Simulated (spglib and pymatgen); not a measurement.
## Tb$_{2}$Mn$_{12}$P$_{7}$ structure problem

```
Tb2Mn12P7
1.0
    9.31469     0.00000     0.00000
   -4.65734     8.06676     0.00000
    0.00000     0.00000     3.60484
Tb Mn P
2 12 7
Direct
  0.66667   0.33333   0.00000
  0.33333   0.66667   0.50000
  0.04887   0.62303   0.00000
  0.57417   0.95113   0.00000
  0.37697   0.42583   0.00000
  0.27607   0.12113   0.00000
  0.84507   0.72393   0.00000
  0.87887   0.15493   0.00000
  0.43517   0.04583   0.50000
  0.61067   0.56483   0.50000
  0.95417   0.38933   0.50000
  0.10347   0.87603   0.50000
  0.77257   0.89653   0.50000
  0.12397   0.22743   0.50000
  0.29027   0.88123   0.00000
  0.59097   0.70973   0.00000
  0.11877   0.40903   0.00000
  0.40787   0.28313   0.50000
  0.87527   0.59213   0.50000
  0.71687   0.12473   0.50000
  0.00000   0.00000   0.00000
```

Q: Give the reciprocal lattice vectors (with 2π) and the volume of the Brillouin zone.

A: rows in 1/Å:
```
0.6745  0.3894  0.0000
0.0000  0.7789  0.0000
0.0000  0.0000  1.7430
```

Zone volume 0.9158 Å⁻³.

Q: Reduce the Γ-centred 3×3×6 Monkhorst–Pack mesh by symmetry and time reversal: how many points are left?

A: 12 of 54.

Structure: Materials Project mp-1191573, relaxed with DFT. By spglib and pymatgen, symprec 0.01 Å.
